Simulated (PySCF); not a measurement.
Gas-phase reaction: Si3O3 + H2SiO + 5 H2O2 = 2 Si2O(OH)6

Method: PySCF energies (xtb for GFN2) plus ideal-gas RRHO corrections (1 bar). S°(298 K) at PBE0/def2-TZVP differs from the NASA 1993 table for H2O2 (-8 J/mol/K); whether the harmonic model or the table's entry is off was not settled. † marks an energy on the PBE0/def2-TZVP geometry and frequencies; other levels use their own. MP2 and CCSD(T) freeze the core. 6-31G* has spherical d functions here. All species are closed-shell singlets. No R ln 2 is added for the mirror-image form of H2O2, Si2O(OH)6. Si3O3, H2SiO, Si2O(OH)6: computed as isolated molecules; such fragments, hydroxides, amides, oligomers or adducts are transient or little studied in the gas. MP2 isn't extrapolated to the basis-set limit; its ΔH°(298 K) is -3327.6 kJ in def2-SVP and -3506.4 kJ in def2-TZVPP. CCSD(T) isn't extrapolated to the basis-set limit. The harmonic model lacks anharmonicity and excited electronic states, which grow with temperature; levels with a mode under 35 cm⁻¹ are left out. Internal rotation in H2O2, Si2O(OH)6 is treated as a harmonic vibration of one conformer, which makes the entropy rough. Soft modes under 120 cm⁻¹ make the harmonic entropy rough for Si3O3. Warning, large T1 diagnostic: H2SiO (CCSD(T)/def2-SVP†). Warning, point group unlike the PBE0 one: H2O2 (GFN2-xTB).

```
level               ΔE electronic, kJ  ΔH°(298 K), kJ  ΔS°(298 K), J/K  ΔG°(2500 K), kJ
------------------  -----------------  --------------  ---------------  ---------------
CCSD(T)/def2-SVP†               -3197           -3154             -796            -1403
GFN2-xTB                        -2764           -2721             -781            -1008
HF/6-31G*                       -3387           -3355             -795            -1615
MP2/def2-SVP†                   -3371           -3328             -796            -1577
PBE/def2-TZVP†                  -3142           -3099             -796            -1349
r2SCAN/def2-TZVP†               -3435           -3392             -796            -1642
LDA/def2-TZVP†                  -3431           -3388             -796            -1638
ωB97M-V/def2-TZVP†              -3378           -3335             -796            -1585
```
ΔH° is lowest at r2SCAN/def2-TZVP† and highest at GFN2-xTB. No reference value is set beside these.
